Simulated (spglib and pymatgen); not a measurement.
An unreduced description of a crystal follows.

```yaml
crystal:
  lattice:
    - [-2.82667, 1.63198, 10.38956]
    - [-2.82667, 4.89594, 0.00000]
    - [-5.65334, -3.26396, 10.38956]
  atoms:
    - { symbol: O, position: [0.15400, 0.30221, 0.22996] }
    - { symbol: O, position: [0.48624, 0.13609, 0.64690] }
    - { symbol: O, position: [0.82084, 0.46879, 0.81325] }
    - { symbol: O, position: [0.81940, 0.96951, 0.06361] }
    - { symbol: Zr, position: [0.98039, 0.71915, 0.77816] }
    - { symbol: Zr, position: [0.32012, 0.06124, 0.93843] }
    - { symbol: Zr, position: [0.97803, 0.71915, 0.28053] }
    - { symbol: Zr, position: [0.99498, 0.55297, 0.01439] }
    - { symbol: Zr, position: [0.98466, 0.54593, 0.52307] }
    - { symbol: Zr, position: [0.31308, 0.89237, 0.69629] }
    - { symbol: Zr, position: [0.66222, 0.37705, 0.59634] }
    - { symbol: Zr, position: [0.65558, 0.21047, 0.35379] }
    - { symbol: Zr, position: [0.64526, 0.22783, 0.86247] }
    - { symbol: Zr, position: [0.65985, 0.37942, 0.09870] }
    - { symbol: Zr, position: [0.32012, 0.05888, 0.43843] }
    - { symbol: Zr, position: [0.32716, 0.88533, 0.18057] }
```

Q: Determine the space group and list the independent atoms.

A: Trigonal, point group 32, Pearson symbol hR16; the primitive cell holds 16 atoms. Sites, in one of the equivalent choices of origin:

Space group R32, hexagonal axes (No. 155); a = b = 5.6533 Å, c = 31.1687 Å, α = β = 90.00°, γ = 120.00°

```json
[
 {"atom": "Zr", "site": "9e", "symmetry": ".2", "x": "0.6603", "y": "0.6603", "z": "0.5000"},
 {"atom": "Zr", "site": "18f", "symmetry": "1", "x": "0.3323", "y": "0.3252", "z": "0.0831"},
 {"atom": "Zr", "site": "9d", "symmetry": ".2", "x": "0.0000", "y": "0.3421", "z": "0.0000"},
 {"atom": "O", "site": "6c", "symmetry": "3.", "x": "0.0000", "y": "0.0000", "z": "0.2915"},
 {"atom": "O", "site": "6c", "symmetry": "3.", "x": "0.0000", "y": "0.0000", "z": "0.1252"}
]
```

The structure is the DFT-relaxed one (GGA, GGA+U or r2SCAN) of Materials Project entry mp-561418. By spglib and pymatgen, symprec 0.01 Å.
